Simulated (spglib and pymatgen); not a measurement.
Mn3(Ni10P3)2 in Fm-3m

Space group Fm-3m (No. 225); a = b = c = 10.971 Å, α = β = γ = 90.00°

```csv
atom,site,symmetry,x,y,z
Mn,8c,-43m,0.2500,0.2500,0.2500
Mn,4a,m-3m,0.0000,0.0000,0.0000
Ni,32f,.3m,0.3796,0.3796,0.3796
Ni,48h,m.m2,0.0000,0.1739,0.1739
P,24e,4m.m,0.0000,0.0000,0.2641
```

Q: How many optical modes are there at Γ, of which symmetry, and which show in IR and Raman spectra?

A: Point group m-3m, 29 atoms in the primitive cell, 87 modes. Γ = 3A1g + A2g + 4Eg + 4T1g + 6T2g + 2A2u + 2Eu + 9T1u + 4T2u. Acoustic: T1u. IR active: 8T1u. Raman active: 3A1g + 4Eg + 6T2g. Silent: A2g + 4T1g + 2A2u + 2Eu + 4T2u. (Labels as in phonopy's character tables, standard setting.)

Q: State what symmetry allows for the dielectric, piezoelectric and elastic tensors.

A: 
```
Quantity                                                                                Value
------------------------  -------------------------------------------------------------------
Point group                                                                              m-3m
Centre of inversion                                                                       yes
Chiral (Sohncke) group                                                                     no
Spontaneous polarisation                                                            forbidden
Dielectric tensor                                       1 independent; non-zero ε11, ε22, ε33
Piezoelectric tensor                                                                 all zero
Elastic tensor            3 independent; non-zero C11, C12, C13, C22, C23, C33, C44, C55, C66
```

(Cartesian frame: a along x, b in the xy plane; Voigt indices.)

Coordinates from mp-21642 of the Materials Project (computed, not measured). (spglib and pymatgen; tolerance 0.01 Å.)
